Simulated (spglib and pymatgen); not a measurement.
This cell was written in a non-standard basis with a shifted origin.

```
Sm(MnGe)6
1.0
    2.60404    -4.51034     0.00000
    2.60404    -4.51034     8.15454
   -5.20809     0.00000    -8.15454
Ge Mn Sm
6 6 1
Cartesian
 -1.30176  -2.53788  -1.50614
  1.30233  -4.04135  -1.50606
 -1.30174  -5.54479  -4.33218
  1.30233  -4.04135   2.57121
  1.30228  -7.04822   2.57113
 -3.90578  -1.03445  -6.83448
  0.00028  -3.28962   0.54546
  2.60432  -7.79996   4.59696
 -2.60376  -3.28962  -3.55758
  1.30230  -5.54479   4.59696
  0.00028  -7.79996   0.54546
  1.30230  -5.54479   0.54546
 -1.30174  -5.54479  -1.50606
```

Task: What is the symmetry of this crystal? Give space group, standard cell and sites.

Result: Hexagonal, point group 6/mmm, Pearson symbol hP13; the primitive cell holds 13 atoms. Sites, in one of the equivalent choices of origin:

Space group P6/mmm (No. 191); a = b = 5.2081 Å, c = 8.1545 Å, α = β = 90.00°, γ = 120.00°

| atom | site | symmetry | x | y | z |
|---|---|---|---|---|---|
| Sm | 1a | 6/mmm | 0.0000 | 0.0000 | 0.0000 |
| Mn | 6i | 2mm | 0.5000 | 0.5000 | 0.2516 |
| Ge | 2c | -6m2 | 0.3333 | 0.6667 | 0.0000 |
| Ge | 2d | -6m2 | 0.3333 | 0.6667 | 0.5000 |
| Ge | 2e | 6mm | 0.0000 | 0.0000 | 0.3466 |

Structure: Materials Project mp-1104498, relaxed with DFT. By spglib and pymatgen, symprec 0.01 Å.
